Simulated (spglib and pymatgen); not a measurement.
Space group P2₁/m (No. 11); a = 4.4985 Å, b = 4.0954 Å, c = 8.3223 Å, α = γ = 90.00°, β = 102.27°

```csv
atom,site,symmetry,x,y,z
Pr,2e,m,0.5902,0.2500,0.2016
Si,2e,m,0.3310,0.2500,0.5067
Si,2e,m,0.0382,0.7500,0.0926
Ru,2e,m,0.1196,0.7500,0.3883
```

### Question
What layers does a cut along (010) meet, and what is the surface unit cell?

### Answer
Surface mesh 4.498 Å × 8.322 Å, angle 102.3°, area 36.58 Å². The stacking repeats (up to a lateral shift) every 4.095 Å. Layers (atoms within 0.1 Å grouped), per mesh:

| layer | height (Å) | atoms | gap to next (Å) |
|---|---|---|---|
| 1 | 0.00 | Pr Ru Si2 | 2.05 |
| 2 | 2.05 | Pr Ru Si2 | 2.05 |

The structure is the DFT-relaxed one (GGA, GGA+U or r2SCAN) of Materials Project entry mp-31083. By spglib and pymatgen, symprec 0.01 Å.
